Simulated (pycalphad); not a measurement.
Source of the numbers: pycalphad with the COST 507 light-alloy database (1999); pressure 1 atm. The data set is of 1999 and partly superseded. Amounts are mole fractions of atoms.

Q: Give the equilibrium state of Al-6.81Cu-0.51Mg (at.%) at 277 °C.

A: FCC_A1, fraction 0.797, with 0.16 Cu, 0.50 Mg at.%; ALCU_THETA, fraction 0.198, with 33.2 Cu, no Mg at.%; SPHASE, fraction 0.005, with 25.0 Cu, 25.0 Mg at.%.

Q: Give the equilibrium state of Al-6.81Cu-0.51Mg (at.%) at 427 °C.

A: FCC_A1, fraction 0.814, with 0.90 Cu, 0.63 Mg at.%; ALCU_THETA, fraction 0.186, with 32.6 Cu, no Mg at.%.

Database names, with the compositions (at.%) that they take in these runs: ALCU_THETA: Al 67 Cu 32; SPHASE: Al 50 Cu 25 Mg 25. FCC_A1 is fcc. An entry "none" or "no" means that the model of the phase leaves that element out.
